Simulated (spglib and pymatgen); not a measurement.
Data:

```
CELL_PARAMETERS angstrom
      6.93500     0.00000     0.00000
      0.00000     9.42925     0.00000
      0.00000     0.00000     6.36998
ATOMIC_POSITIONS crystal
  Tm 0.67746 0.06147 0.31764
  Tm 0.32254 0.93853 0.68236
  Tm 0.82254 0.93853 0.81764
  Tm 0.17746 0.06147 0.18236
  Tm 0.17746 0.43853 0.18236
  Tm 0.82254 0.56147 0.81764
  Tm 0.32254 0.56147 0.68236
  Tm 0.67746 0.43853 0.31764
  Tm 0.52703 0.25000 0.86981
  Tm 0.47297 0.75000 0.13019
  Tm 0.97297 0.75000 0.36981
  Tm 0.02703 0.25000 0.63019
  Pt 0.88783 0.25000 0.04747
  Pt 0.11217 0.75000 0.95253
  Pt 0.61217 0.75000 0.54747
  Pt 0.38783 0.25000 0.45253
```

Question: What is the symmetry of this crystal? Give space group, standard cell and sites.

Answer: Orthorhombic, point group mmm, Pearson symbol oP16; the primitive cell holds 16 atoms. Sites, in one of the equivalent choices of origin:

Space group Pnma (No. 62); a = 6.935 Å, b = 9.429 Å, c = 6.370 Å, α = 90.00°, β = 90.00°, γ = 90.00°

```
atom  site  symmetry       x       y       z
----  ----  --------  ------  ------  ------
Tm      8d         1  0.1775  0.0615  0.1824
Tm      4c       .m.  0.0270  0.2500  0.6302
Pt      4c       .m.  0.3878  0.2500  0.4525
```

Structure: Materials Project mp-1189442, relaxed with DFT. (spglib and pymatgen; tolerance 0.01 Å.)
